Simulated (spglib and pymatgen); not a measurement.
Space group R-3c, hexagonal axes (No. 167); a = b = 6.301 Å, c = 37.579 Å, α = β = 90.00°, γ = 120.00°

```csv
atom,site,symmetry,x,y,z
Nb,18e,.2,0.3639,0.3639,0.7500
Nb,6b,-3.,0.0000,0.0000,0.0000
Ag,12c,3.,0.0000,0.0000,0.1715
O,36f,1,0.2433,0.2760,0.0310
O,18e,.2,0.2487,0.2487,0.2500
O,12c,3.,0.0000,0.0000,0.0935
```

Decompose the zone-centre vibrations into irreducible representations and say which are IR or Raman active.

Point group -3m, 34 atoms in the primitive cell, 102 modes. Γ = 7A1g + 9A2g + 16Eg + 8A1u + 10A2u + 18Eu. Acoustic: A2u + Eu. IR active: 9A2u + 17Eu. Raman active: 7A1g + 16Eg. Silent: 9A2g + 8A1u. (Labels as in phonopy's character tables, standard setting.)

State what symmetry allows for the dielectric, piezoelectric and elastic tensors.


* **Point group**: -3m
* **Centre of inversion**: yes
* **Chiral (Sohncke) group**: no
* **Spontaneous polarisation**: forbidden
* **Dielectric tensor**: 2 independent; non-zero ε11, ε22, ε33
* **Piezoelectric tensor**: all zero
* **Elastic tensor**: 6 independent; non-zero C11, C12, C13, C14, C22, C23, C24, C33, C44, C55, C56, C66

(Cartesian frame: a along x, b in the xy plane; Voigt indices.)

The structure is the DFT-relaxed one (GGA, GGA+U or r2SCAN) of Materials Project entry mp-1200403. Worked out with spglib and pymatgen to 0.01 Å.
